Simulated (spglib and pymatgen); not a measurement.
## Pb2SeS structure problem

The cell below is in an arbitrary setting: basis, origin, orientation and order of atoms are not standard.

```
Pb2SeS
1.0
    4.29713     4.29713    -6.09243
    0.00000     0.00000    -6.09243
   -4.29713     0.00000     6.09243
Pb S Se
2 1 1
Direct
  0.28203   0.11736   0.41958
  0.78203   0.11736   0.41958
  0.78203   0.61736   0.41958
  0.28203   0.61736   0.41958
```

Q: Reduce this cell to its standard setting and name the space group.

A: Tetragonal, point group 4/mmm, Pearson symbol tP4; the primitive cell holds 4 atoms. Sites, in one of the equivalent choices of origin:

Space group P4/mmm (No. 123); a = b = 4.2971 Å, c = 6.0924 Å, α = β = γ = 90.00°

| atom | site | symmetry | x | y | z |
|---|---|---|---|---|---|
| Pb | 1a | 4/mmm | 0.0000 | 0.0000 | 0.0000 |
| Pb | 1d | 4/mmm | 0.5000 | 0.5000 | 0.5000 |
| Se | 1c | 4/mmm | 0.5000 | 0.5000 | 0.0000 |
| S | 1b | 4/mmm | 0.0000 | 0.0000 | 0.5000 |

Coordinates from mp-1219943 of the Materials Project (computed, not measured). Worked out with spglib and pymatgen to 0.01 Å.
